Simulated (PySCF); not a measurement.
Gas-phase reaction: 3 GeH3F + 2 GeH2 = GeHF3 + 4 GeH3

Energies from PySCF, thermal terms from the rigid-rotor harmonic-oscillator model, ideal gas at 1 bar. † marks an energy on the PBE0/def2-TZVP geometry and frequencies; other levels use their own. CCSD(T) freezes the core. Open shells (unrestricted): GeH3 (multiplicity 2); the rest are closed-shell singlets. Ge: all electrons, no relativistic terms. GeH2, GeHF3, GeH3: computed as isolated molecules; such fragments, hydroxides, amides, oligomers or adducts are transient or little studied in the gas. CCSD(T) isn't extrapolated to the basis-set limit.

CCSD(T)/def2-TZVPP† gives ΔH°(298 K) = 159 kJ.

Task: What do PBE/def2-SVP, M06-2X/def2-TZVP†, PBE0/def2-SVP† give?

Result: PBE/def2-SVP: 152 kJ; M06-2X/def2-TZVP†: 135 kJ; PBE0/def2-SVP†: 139 kJ. For scale, ΔH°(298 K) is 159 kJ at this level, 181 kJ at ωB97M-V/def2-TZVP†, and runs from 60 to 497 kJ over the 20 levels computed.
